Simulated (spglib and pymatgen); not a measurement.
Film: K2MgH4, I4/mmm (No. 139), a = b = 4.0089 Å, c = 13.5529 Å, α = β = γ = 90.00°.

Substrate: TiO2, P4₂/mnm (No. 136), a = b = 4.5998 Å, c = 2.9592 Å, α = β = γ = 90.00°; face (001).

Q: How well do low-index faces of K2MgH4 match TiO2 (001)? Give a small common cell within about 3 % in length and 1 % in angle.

A: Several could match; the one computed here: lattice matching after Zur and McGill, cells up to 250 Å², about 3 % in length and 1 % in angle, strain as put on the film; geometry alone, chemistry at the interface ignored.

| film face | film meshes | substrate meshes | area (Å²) | side 1 (Å) | side 2 (Å) | angle (°) | strain 1 (%) | strain 2 (%) |
|---|---|---|---|---|---|---|---|---|
| (001) | 5 | 4 | 84.6 | 9.20 | 9.20 | 90.0 | +2.6 | +2.6 |
| (100) | none | – | – | – | – | – | – | – |
| (110) | none | – | – | – | – | – | – | – |
| (101) | none | – | – | – | – | – | – | – |

TiO2: Coordinates from mp-2657 of the Materials Project (computed, not measured).

Structure: Materials Project mp-23956, relaxed with DFT. Worked out with spglib and pymatgen to 0.01 Å.
